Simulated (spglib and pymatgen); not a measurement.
```cif
data_Lu8S16Zn4
_chemical_formula_sum 'Lu8 Zn4 S16'
_space_group_name_H-M_alt 'Pnma'
_space_group_IT_number 62
_space_group_name_Hall '-P 2ac 2n'
_cell_length_a 13.19956
_cell_length_b 7.67312
_cell_length_c 6.22192
_cell_angle_alpha 90.000
_cell_angle_beta 90.000
_cell_angle_gamma 90.000
loop_
_atom_site_label
_atom_site_type_symbol
_atom_site_symmetry_multiplicity
_atom_site_Wyckoff_symbol
_atom_site_fract_x
_atom_site_fract_y
_atom_site_fract_z
_atom_site_occupancy
Lu1 Lu 4 a 0.00000 0.00000 0.00000 1
Lu2 Lu 4 c 0.23493 0.75000 0.49716 1
Zn1 Zn 4 c 0.09179 0.25000 0.41303 1
S1 S 8 d 0.16826 0.01015 0.24245 1
S2 S 4 c 0.42840 0.25000 0.24501 1
S3 S 4 c 0.08995 0.25000 0.77810 1
```

**Question.** How many optical modes are there at Γ, of which symmetry, and which show in IR and Raman spectra?

**Answer.** Point group mmm, 28 atoms in the primitive cell, 84 modes. Γ = 11Ag + 7B1g + 11B2g + 7B3g + 10Au + 14B1u + 10B2u + 14B3u. Acoustic: B1u + B2u + B3u. IR active: 13B1u + 9B2u + 13B3u. Raman active: 11Ag + 7B1g + 11B2g + 7B3g. Silent: 10Au. (Labels as in phonopy's character tables, standard setting.)

**Question.** Which tensor components does the point group allow?

**Answer.** 
```
Item                                                                                   Result
------------------------  -------------------------------------------------------------------
Point group                                                                               mmm
Centre of inversion                                                                       yes
Chiral (Sohncke) group                                                                     no
Spontaneous polarisation                                                            forbidden
Dielectric tensor                                       3 independent; non-zero ε11, ε22, ε33
Piezoelectric tensor                                                                 all zero
Elastic tensor            9 independent; non-zero C11, C12, C13, C22, C23, C33, C44, C55, C66
```

(Cartesian frame: a along x, b in the xy plane; Voigt indices.)

Coordinates from mp-18332 of the Materials Project (computed, not measured). Worked out with spglib and pymatgen to 0.01 Å.
